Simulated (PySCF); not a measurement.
C₂H₃BO₃, SMILES O1B(C(=O)C1)O. Atoms are numbered in the order given.

```xyz
9

O      1.3049     1.6101     0.0000
C      0.4217     0.8035     0.0000
C     -1.1146     0.9269     0.0000
O     -1.2705    -0.5094     0.0000
B      0.0716    -0.7886     0.0000
O      0.6287    -2.0050     0.0000
H     -1.5482     1.3885     0.9027
H     -1.5482     1.3885    -0.9027
H      1.5905    -1.9828     0.0000
```

Geometry: PBE0-D3(BJ)/def2-SVP. The structure was generated by enumeration, and PubChem lists no compound with its InChIKey, so it may never have been made. The values are those of a single conformer.

Two levels are set side by side: PBE/pcSseg-1 (PySCF) and KT2/pcSseg-1 (PySCF). GIAO shifts against BF3 (¹¹B), H2O (¹⁷O), TMS (¹H), TMS (¹³C) at the same level; non-relativistic, no solvent, atoms listed together averaged. Differences are taken from unrounded values.

| quantity | KT2 | PBE | PBE minus KT2 |
|---|---|---|---|
| δ(¹⁷O) of O1 (ppm) | 735.9 | 799.6 | 63.7 |
| δ(¹³C) of C2 (ppm) | 218.4 | 234.3 | 15.9 |
| δ(¹³C) of C3 (ppm) | 86.4 | 90.1 | 3.7 |
| δ(¹⁷O) of O4 (ppm) | 196.3 | 207.3 | 10.9 |
| δ(¹¹B) of B5 (ppm) | 15.1 | 15.7 | 0.6 |
| δ(¹⁷O) of O6 (ppm) | 114.8 | 122.3 | 7.6 |
| δ(¹H) of H7, H8 (ppm) | 4.78 | 4.85 | 0.07 |
| δ(¹H) of H9 (ppm) | 3.96 | 4.03 | 0.07 |

Rough cost on one machine, each run with all the roots and properties that it gave: KT2 against PBE within a factor of 2.
